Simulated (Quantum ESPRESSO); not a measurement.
Field gradients of K2NaYCl6 from the PAW reconstruction of the field gradient on a scalar-relativistic PBE ground state (a modified build of Quantum ESPRESSO, JTH datasets), 30 Ha, k-mesh 4×4×4 through Γ:

```
CELL_PARAMETERS angstrom
      0.00000     5.31248     5.47346
      5.31248     0.00000     5.47346
      5.31248     5.31248     0.00000
ATOMIC_POSITIONS crystal
  K  0.75000 0.75000 0.75000
  K  0.25000 0.25000 0.25000
  Na 0.50000 0.50000 0.50000
  Y  0.00000 0.00000 0.00000
  Cl 0.75409 0.24591 0.24591
  Cl 0.24591 0.75409 0.75409
  Cl 0.24591 0.75409 0.24591
  Cl 0.75409 0.24591 0.75409
  Cl 0.24160 0.24160 0.75840
  Cl 0.75840 0.75840 0.24160
```
The cell was made here from a computed Materials Project entry: strained by +2 % along the cube axis and by -1 % across it, atoms relaxed (PBE without dispersion, pw.x of Quantum ESPRESSO, symmetry kept). The parent is K2NaYCl6 in Fm-3m; whether this form has been observed was not checked. Stability against distortions was not tested. The run has no spin polarisation.

Vzz is the sum of three terms, each taken along its main axis: the smooth valence density, the ions (nucleus and frozen core) with the augmentation charges of all other spheres, and the all-electron minus smooth density in the atom's own sphere. The split hangs on the datasets.  Cores are frozen. Against all-electron runs on small test molecules, this scheme's |Vzz| missed by −3 to −9 % on Cl. Na, Y had no test against all-electron runs.

| site | smooth valence density | ions and other spheres | own sphere | Vzz (a.u.) |
|---|---|---|---|---|
| Na (atom 3) | 0.038 | -0.036 | [?] | [?] |
| Y (atom 4) | 0.012 | -0.011 | [?] | [?] |
| Cl1 (atoms 5, 6, 7, 8) | -0.234 | 0.250 | [?] | [?] |
| Cl2 (atoms 9, 10) | -0.213 | 0.231 | [?] | [?] |

Task: Complete the blanks.

Result: 
- Na (atom 3), own sphere: 0.042
- Na (atom 3), Vzz (a.u.): 0.044
- Y (atom 4), own sphere: 0.133
- Y (atom 4), Vzz (a.u.): 0.133
- Cl1 (atoms 5, 6, 7, 8), own sphere: 0.312
- Cl1 (atoms 5, 6, 7, 8), Vzz (a.u.): 0.327
- Cl2 (atoms 9, 10), own sphere: 0.328
- Cl2 (atoms 9, 10), Vzz (a.u.): 0.345
